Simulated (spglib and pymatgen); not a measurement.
## KLaF$_{4}$: a form to analyse

```
CELL_PARAMETERS angstrom
      6.29562     0.00000     0.00000
      0.00000     3.83545     0.00000
      0.00000     0.00000    15.58814
ATOMIC_POSITIONS crystal
  K  0.22251 0.25000 0.20231
  K  0.77749 0.75000 0.79769
  K  0.27749 0.75000 0.70231
  K  0.72251 0.25000 0.29769
  La 0.75149 0.25000 0.56269
  La 0.24851 0.75000 0.43731
  La 0.74851 0.75000 0.06269
  La 0.25149 0.25000 0.93731
  F  0.10196 0.25000 0.36340
  F  0.89804 0.75000 0.63660
  F  0.39804 0.75000 0.86340
  F  0.60196 0.25000 0.13660
  F  0.13855 0.25000 0.53710
  F  0.86145 0.75000 0.46290
  F  0.36145 0.75000 0.03710
  F  0.63855 0.25000 0.96290
  F  0.00542 0.25000 0.06006
  F  0.99458 0.75000 0.93994
  F  0.49458 0.75000 0.56006
  F  0.50542 0.25000 0.43994
  F  0.08580 0.25000 0.80293
  F  0.91420 0.75000 0.19707
  F  0.41420 0.75000 0.30293
  F  0.58580 0.25000 0.69707
```

**Question.** Give the reciprocal lattice vectors (with 2π) and the volume of the Brillouin zone.

**Answer.** rows in 1/Å:
```
0.9980  0.0000  0.0000
0.0000  1.6382  0.0000
0.0000  0.0000  0.4031
```

Zone volume 0.6590 Å⁻³.

**Question.** How many irreducible k-points remain of a Γ-centred 4×6×2 mesh, with time reversal?

**Answer.** 24 of 48.

The structure is the DFT-relaxed one (GGA, GGA+U or r2SCAN) of Materials Project entry mp-1211260. By spglib and pymatgen, symprec 0.01 Å.
